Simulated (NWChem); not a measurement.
Isomers of C4H3FOS, each optimised at PBE0/def2-SVP with NWChem, gas phase unless a solvent is named. Flexible species stand in one conformer each, which need not be the lowest.  Relative energies count from the lowest isomer at each level and are electronic, without zero-point energy, on those geometries.

A: Oc1cc(F)cs1
B: c1(ccsc1F)O
C: Fc1cocc1S
D: c1(S)c(F)occ1

| quantity | A | B | C | D |
|---|---|---|---|---|
| relative energy, PBE/def2-SVP (kcal/mol) | 0.0 | … | 9.2 | 5.1 |
| relative energy, B3LYP/def2-SVP (kcal/mol) | 0.0 | … | 8.1 | 3.7 |
| relative energy, PBE0/def2-SVP (kcal/mol) | 0.0 | … | 9.6 | 4.4 |
| relative energy, BLYP/def2-SVP (kcal/mol) | 0.0 | … | 7.7 | 4.1 |
| dipole (D), PBE0/def2-SVP | 2.28 | … | 1.77 | 1.98 |

**Question.** Some entries are withheld; supply them.

**Answer.** 
- relative energy, PBE/def2-SVP (kcal/mol), B: 2.9
- relative energy, B3LYP/def2-SVP (kcal/mol), B: 2.9
- relative energy, PBE0/def2-SVP (kcal/mol), B: 3.1
- relative energy, BLYP/def2-SVP (kcal/mol), B: 2.7
- dipole (D), PBE0/def2-SVP, B: 0.30
